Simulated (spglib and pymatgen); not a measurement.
Space group Pbam (No. 55); a = 5.4689 Å, b = 10.6649 Å, c = 4.2136 Å, α = 90.00°, β = 90.00°, γ = 90.00°

| atom | site | symmetry | x | y | z |
|---|---|---|---|---|---|
| Mg | 2c | ..2/m | 0.0000 | 0.5000 | 0.0000 |
| Mg | 4h | ..m | 0.3329 | 0.3633 | 0.5000 |
| Pd | 4h | ..m | 0.3201 | 0.1123 | 0.5000 |
| Pd | 4g | ..m | 0.0998 | 0.2560 | 0.0000 |
| Pd | 2a | ..2/m | 0.0000 | 0.0000 | 0.0000 |

**Question.** Decompose the zone-centre vibrations into irreducible representations and say which are IR or Raman active.

**Answer.** Point group mmm, 16 atoms in the primitive cell, 48 modes. Γ = 6Ag + 6B1g + 3B2g + 3B3g + 5Au + 5B1u + 10B2u + 10B3u. Acoustic: B1u + B2u + B3u. IR active: 4B1u + 9B2u + 9B3u. Raman active: 6Ag + 6B1g + 3B2g + 3B3g. Silent: 5Au. (Labels as in phonopy's character tables, standard setting.)

Structure: Materials Project mp-1210703, relaxed with DFT. By spglib and pymatgen, symprec 0.01 Å.
